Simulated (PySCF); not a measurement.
Level of theory: PBE-D3(BJ)/def2-TZVP // B3LYP-D3(BJ)/def2-TZVP (PySCF 2.14.0). Gas-phase values, no solvent. 

Reference species (SMILES): `FC(F)(F)I` (neutral, multiplicity 1).

```yaml
dipole_moment: 0.60 D
```

Changed species: `FC(F)(F)[SeH]` (whole molecule; the reference has whole molecule).

Problem. Predict the effect on the dipole moment.

Solution. the dipole moment rises by 0.64 D, to 1.24 D.
